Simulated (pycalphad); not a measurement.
CALPHAD calculation (pycalphad, COST 507 light-alloy database (1999)), 1 atm. These are 1990s assessments: newer ones move some temperatures and phases. Amounts are mole fractions of atoms. Kinetics are ignored, which matters at the lower temperatures.

Question: Give the equilibrium state of Ta-61.6Al (at.%) at 750 K.

Answer: AL3TA2_L, fraction 0.893, with 60.0 Al at.%; AL3M_D022, fraction 0.107, with 75.0 Al at.%.

Question: Give the equilibrium state of Ta-61.6Al (at.%) at 1550 K.

Answer: AL3TA2_H, fraction 0.893, with 60.0 Al at.%; AL3M_D022, fraction 0.107, with 75.0 Al at.%.

Database names, with the compositions (at.%) that they take in these runs: AL3TA2_H: Al 60 Ta 40; AL3M_D022: Al 75 Ta 25; AL3TA2_L: Al 60 Ta 40.
